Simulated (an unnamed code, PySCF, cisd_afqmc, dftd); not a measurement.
Species: AlF, charge 0, singlet. AlF (SMILES [Al][F]).
B3LYP-D3(BJ)/def2-TZVP minimum from the unnamed code:
```xyz
2

Al     0.0000     0.0000    -0.6838
F      0.0000     0.0000     0.9878
```
Charge 0, spin multiplicity 1.

Quantity: enthalpy of formation at 298 K (by atomisation, with ideal-gas terms from PySCF's Hessian at B3LYP-D3(BJ)/def2-TZVP and the atoms' measured values of the G2/97 table; no spin-orbit terms), in kcal/mol. Open shells are spin-unrestricted; no spin-orbit coupling. Correlated methods leave the cores frozen. Rows without X2C or -DK are non-relativistic. The Monte Carlo rows (phaseless AFQMC, CISD trial, step 0.005/hartree) carry one-sigma bars that omit the constraint's bias. Outlying blocks are dropped, and bars are widened where a walk drifts. Over all cases where full CI ran beside it in this data, AFQMC minus full CI had a median of +0.1 mEh and passed +0.4 mEh in a tenth of the cases. CBS(X,Y): correlation extrapolated as X^-3, Hartree-Fock from the larger set (Q,5: extrapolated as (X+1)exp(-9√X)). A bracket is a step between two methods taken in the basis named. Functionals run without relativity, which enters their misses. Double hybrids freeze cores in their MP2 part. 'core' is core correlation in cc-pwCVTZ (1s frozen past Ne), 'X2C' scalar relativity in cc-pVTZ-DK, both at CCSD(T). For partners of very few electrons the exact lower level stands in for a higher one.

```tsv
level	program	enthalpy of formation at 298 K (kcal/mol)	difference against the last row
HF/cc-pV(Q+d)Z	unnamed code	-21.9	43.5
CAM-B3LYP-D4/def2-TZVPD	unnamed code + dftd4	-64.0	1.4
CAM-B3LYP/def2-TZVPD	unnamed code	-63.7	1.7
B2GP-PLYP/def2-TZVPD	unnamed code	-62.4	3.0
MP2/cc-pV(Q+d)Z	unnamed code	-71.7	-6.3
MP2/CBS(cc-pV(T+d)Z,cc-pV(Q+d)Z)	unnamed code	-73.6	-8.2
CCSD(T)/cc-pV(D+d)Z	unnamed code	-47.9	17.5
CCSD(T)/cc-pV(5+d)Z	unnamed code	-64.5	0.9
CCSD(T)/CBS(cc-pV(T+d)Z,cc-pV(Q+d)Z)	unnamed code	-65.5	-0.1
CCSD(T)/CBS(cc-pV(T+d)Z,cc-pV(Q+d)Z) + core + X2C	unnamed code	-65.4	0.0
CCSD(T)/CBS(cc-pV(Q+d)Z,cc-pV(5+d)Z) + core + X2C	unnamed code	-65.6	-0.2
CCSDT(Q)/cc-pV(D+d)Z	unnamed code	-48.1	17.3
AFQMC/CISD/cc-pV(Q+d)Z	cisd_afqmc	-63.6 ± 0.3	1.8
CCSD(T)/CBS(cc-pV(Q+d)Z,cc-pV(5+d)Z) + [AFQMC/CISD - CCSD(T)]/cc-pV(Q+d)Z + core + X2C	unnamed code + cisd_afqmc	-65.6 ± 0.3	-0.2
CCSD(T)/CBS(cc-pV(Q+d)Z,cc-pV(5+d)Z) + [CCSDT(Q) - CCSD(T)]/cc-pV(Q+d)Z + [CCSDTQ - CCSDT(Q)]/cc-pV(D+d)Z + core + X2C	unnamed code	-65.4	0.0
```
